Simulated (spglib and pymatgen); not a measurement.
Tb$_{2}$ReB$_{6}$: orthorhombic, a = 9.1938 Å, b = 11.5779 Å, c = 3.6991 Å, α = 90.00°, β = 90.00°, γ = 90.00°.

Problem. Give the spacings of the planes (221) and (111) and the angle between them.

Solution. d(221) = 2.580 Å, d(111) = 3.290 Å, angle between normals 18.6°; both lie in the zone [1 -1 0].

Problem. Compute d for (2 -1 -1) and (3 -2 1) and their interplanar angle.

Solution. d(2 -1 -1) = 2.797 Å, d(3 -2 1) = 2.185 Å, angle between normals 85.5°; both lie in the zone [-3 -5 -1].

Problem. Give the spacings of the planes (313) and (-1 -1 2) and the angle between them.

Solution. d(313) = 1.138 Å, d(-1 -1 2) = 1.791 Å, angle between normals 36.2°; both lie in the zone [5 -9 -2].

The structure is the DFT-relaxed one (GGA, GGA+U or r2SCAN) of Materials Project entry mp-1198929. (spglib and pymatgen; tolerance 0.01 Å.)
